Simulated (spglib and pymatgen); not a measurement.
This cell was written in a non-standard basis with a shifted origin.

```yaml
crystal:
  lattice:
    - [-1.53890, 1.53890, 7.14310]
    - [-1.53890, -1.53890, 21.42930]
    - [3.07780, -3.07780, 0.00000]
  atoms:
    - { symbol: Al, position: [0.89940, 0.94590, 0.47818] }
    - { symbol: Al, position: [0.51176, 0.94590, 0.28436] }
    - { symbol: Al, position: [0.12412, 0.94590, 0.09054] }
    - { symbol: Ru, position: [0.30002, 0.94590, 0.67849] }
    - { symbol: Ru, position: [0.72350, 0.94590, 0.89023] }
```

Reduce this cell to its standard setting and name the space group.

Tetragonal, point group 4/mmm, Pearson symbol tI10; the primitive cell holds 5 atoms. Sites, in one of the equivalent choices of origin:

Space group I4/mmm (No. 139); a = 3.078 Å, b = 3.078 Å, c = 14.286 Å, α = 90.00°, β = 90.00°, γ = 90.00°

```json
[
 {"atom": "Al", "site": "2a", "symmetry": "4/mmm", "x": "0.0000", "y": "0.0000", "z": "0.0000"},
 {"atom": "Al", "site": "4e", "symmetry": "4mm", "x": "0.0000", "y": "0.0000", "z": "0.1938"},
 {"atom": "Ru", "site": "4e", "symmetry": "4mm", "x": "0.0000", "y": "0.0000", "z": "0.3941"}
]
```

Coordinates from mp-1070580 of the Materials Project (computed, not measured). Worked out with spglib and pymatgen to 0.01 Å.
